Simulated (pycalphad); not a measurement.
All values are pycalphad results on the COST 507 light-alloy database (1999) (1 atm), not direct measurements. These are 1990s assessments: newer ones move some temperatures and phases. Kinetics are ignored, which matters at the lower temperatures.

Molar enthalpy of Al-0.45Li-0.88Mg (at.%) in equilibrium (SER reference):

```tsv
T (K)	H (kJ/mol)	phases
1100	33.93	LIQUID
1060	32.66	LIQUID
1020	31.39	LIQUID
980	30.12	LIQUID
960	29.48	LIQUID
940	28.85	LIQUID
920	17.65	FCC_A1
900	16.98	FCC_A1
860	15.68	FCC_A1
820	14.42	FCC_A1
780	13.18	FCC_A1
740	11.98	FCC_A1
700	10.80	FCC_A1
660	9.63	FCC_A1
620	8.49	FCC_A1
580	7.37	FCC_A1
540	6.26	FCC_A1
500	5.17	FCC_A1
460	4.10	FCC_A1
420	3.05	FCC_A1
380	2.02	FCC_A1
```

Cooling from 940 K to 920 K, across the freezing range, releases 11.2 kJ/mol, or 417 J/g. The slope is 32 J/(mol K) in the liquid and 33 J/(mol K) just below the solidus, where it includes any heat of precipitation. Liquidus 930 K, solidus 921 K. Changes were sought between steps of 20 K, so a narrower field can be missed.

FCC_A1 is fcc.
